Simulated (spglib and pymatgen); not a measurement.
```cif
data_Co8Zn44
_chemical_formula_sum 'Zn44 Co8'
_space_group_name_H-M_alt 'I-43m'
_space_group_IT_number 217
_space_group_name_Hall 'I -4 2 3'
_cell_length_a 8.82740
_cell_length_b 8.82740
_cell_length_c 8.82740
_cell_angle_alpha 90.000
_cell_angle_beta 90.000
_cell_angle_gamma 90.000
loop_
_atom_site_label
_atom_site_type_symbol
_atom_site_symmetry_multiplicity
_atom_site_Wyckoff_symbol
_atom_site_fract_x
_atom_site_fract_y
_atom_site_fract_z
_atom_site_occupancy
Zn1 Zn 12 e 0.00000 0.00000 0.35432 1
Zn2 Zn 8 c 0.39664 0.39664 0.39664 1
Zn3 Zn 24 g 0.19514 0.19514 0.45266 1
Co1 Co 8 c 0.17190 0.17190 0.17190 1
```

Question: Compute the powder pattern for Cu Kα radiation (λ = 1.54184 Å).

Answer: Simulated powder pattern, Cu Kα, λ = 1.54184 Å (kinematic, ideal powder, no thermal factors, no anomalous dispersion; the 30 strongest lines at most, above 1 %, up to 2θ = 90°):

| 2θ (°) | d (Å) | I/Imax (%) | hkl |
|---|---|---|---|
| 14.19 | 6.242 | 1.8 | (110) |
| 32.06 | 2.791 | 1.1 | (310) |
| 35.22 | 2.548 | 7.6 | (222) |
| 38.15 | 2.359 | 5.0 | (321) |
| 43.50 | 2.081 | 100 | (330)+(411) |
| 48.36 | 1.882 | 9.6 | (332) |
| 50.66 | 1.802 | 4.8 | (422) |
| 52.89 | 1.731 | 3.7 | (510)+(431) |
| 61.23 | 1.514 | 1.2 | (530)+(433) |
| 63.20 | 1.471 | 5.6 | (442)+(600) |
| 65.14 | 1.432 | 2.5 | (611)+(532) |
| 72.64 | 1.302 | 5.5 | (631) |
| 74.47 | 1.274 | 5.8 | (444) |
| 76.27 | 1.248 | 5.0 | (550)+(543) |
| 79.85 | 1.201 | 16 | (721)+(633) |
| 81.62 | 1.180 | 1.1 | (642) |
| 86.89 | 1.121 | 3.2 | (732)+(651) |

Coordinates from mp-1192361 of the Materials Project (computed, not measured). (spglib and pymatgen; tolerance 0.01 Å.)
